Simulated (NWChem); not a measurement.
System: CH₅FO₂Si₂; SMILES O=C[Si@@](O)(F)[SiH3]

```xyz
11

O      2.1394     1.0412    -0.0554
C      1.0201     1.4961    -0.0184
Si    -0.4579     0.2708     0.0089
O     -1.3696     0.7013     1.3186
F     -1.3360     0.4889    -1.3485
Si     0.4046    -1.9082     0.0233
H      0.8624     2.6093     0.0063
H     -2.1014     0.1389     1.5901
H      1.1850    -2.1586    -1.2232
H     -0.7269    -2.8857     0.0937
H      1.2715    -2.0960     1.2237
```
Atoms are numbered in this order, from 1.

Computed with NWChem. Coordinates come from a PBE0/def2-SVP optimisation. Level TPSS/def2-SVP: single points from the atomic guess with DIIS by default; each run changes one setting, and all converged runs end within 0.3 mHa of each other. NWChem's automatic level shift, which a small gap switches on, acted in some of these runs.

Q: Which setting needs the most SCF iterations, or fails (core-Hamiltonian guess; DIIS on 3 Fock matrices; no level shifting; DIIS on 20 Fock matrices; defaults; no DIIS, 40 % damping)?

A: no DIIS, 40 % damping, which doesn't converge.
```csv
setting,SCF iterations
defaults,10
DIIS on 3 Fock matrices,12
core-Hamiltonian guess,25
DIIS on 20 Fock matrices,9
no level shifting,10
"no DIIS, 40 % damping",not converged in 200
```
